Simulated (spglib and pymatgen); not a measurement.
Total pair distribution g(r) of the ideal crystal, all pairs weighted alike, broadened by a Gaussian of σ = 0.08 Å:

```
r (Å) | g(r)
      2.1 |  0.00
      2.2 |  0.01
      2.3 | ## 0.57
      2.4 | ################# 4.72
      2.5 | ############################## 8.28
      2.6 | ########### 3.05
      2.7 | # 0.24
      2.8 |  0.00
      2.9 |  0.00
      3.0 |  0.00
      3.1 |  0.00
      3.2 |  0.00
      3.3 |  0.05
      3.4 | ### 0.69
      3.5 | ####### 2.04
      3.6 | ##### 1.26
      3.7 | # 0.16
      3.8 |  0.00
      3.9 |  0.00
      4.0 |  0.00
      4.1 | # 0.17
      4.2 | ######## 2.11
      4.3 | #################### 5.54
      4.4 | ########### 3.05
      4.5 | # 0.35
      4.6 |  0.01
      4.7 |  0.00
      4.8 | # 0.17
      4.9 | ##### 1.28
      5.0 | ####### 2.03
      5.1 | ## 0.68
      5.2 |  0.05
      5.3 |  0.01
      5.4 | # 0.37
      5.5 | ######## 2.34
      5.6 | ########### 3.10
      5.7 | ### 0.86
      5.8 |  0.05
      5.9 |  0.04
      6.0 | ## 0.43
```

**Question.** Which structure gives this pair distribution?
A) Al3Ni5, Cmmm (No. 65), a = 6.5557 Å, b = 7.4009 Å, c = 3.7253 Å, α = β = γ = 90.00°
B) Ni2Ge, P6₃/mmc (No. 194), a = b = 3.9798 Å, c = 5.0239 Å, α = β = 90.00°, γ = 120.00°
C) AlNi3, Pm-3m (No. 221), a = b = c = 3.5231 Å, α = β = γ = 90.00°
D) Ni3Sn4, C2/m (No. 12), a = 12.2102 Å, b = 4.0546 Å, c = 5.1959 Å, α = γ = 90.00°, β = 105.03°

**Answer.** C, AlNi3, Pm-3m (No. 221), a = b = c = 3.5231 Å, α = β = γ = 90.00°

Other candidates: Ni3Sn4, DFT-relaxed, Materials Project mp-20174; Al3Ni5, DFT-relaxed, Materials Project mp-16514; Ni2Ge, DFT-relaxed, Materials Project mp-1594.

The structure is the DFT-relaxed one (GGA, GGA+U or r2SCAN) of Materials Project entry mp-2593. (spglib and pymatgen; tolerance 0.01 Å.)
